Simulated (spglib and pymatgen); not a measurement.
```cif
data_Ga8Li8
_chemical_formula_sum 'Li8 Ga8'
_space_group_name_H-M_alt 'Fd-3m :1'
_space_group_IT_number 227
_space_group_name_Hall 'F 4d 2 3 -1d'
_cell_length_a 6.16183
_cell_length_b 6.16183
_cell_length_c 6.16183
_cell_angle_alpha 90.000
_cell_angle_beta 90.000
_cell_angle_gamma 90.000
loop_
_atom_site_label
_atom_site_type_symbol
_atom_site_symmetry_multiplicity
_atom_site_Wyckoff_symbol
_atom_site_fract_x
_atom_site_fract_y
_atom_site_fract_z
_atom_site_occupancy
Li1 Li 8 a 0.00000 0.00000 0.00000 1
Ga1 Ga 8 b 0.50000 0.50000 0.50000 1
```

**Question.** Describe the stacking of atomic layers parallel to (211) and the surface mesh of an ideal cut.

**Answer.** Surface mesh 4.357 Å × 10.673 Å, angle 90.0°, area 46.50 Å². The stacking repeats (up to a lateral shift) every 1.258 Å. Layers (atoms within 0.1 Å grouped), per mesh:

```json
[
 {"layer": "1", "height (Å)": "0.00", "atoms": "Li2 Ga2", "gap to next (Å)": "1.26"}
]
```

The structure is the DFT-relaxed one (GGA, GGA+U or r2SCAN) of Materials Project entry mp-1307. (spglib and pymatgen; tolerance 0.01 Å.)
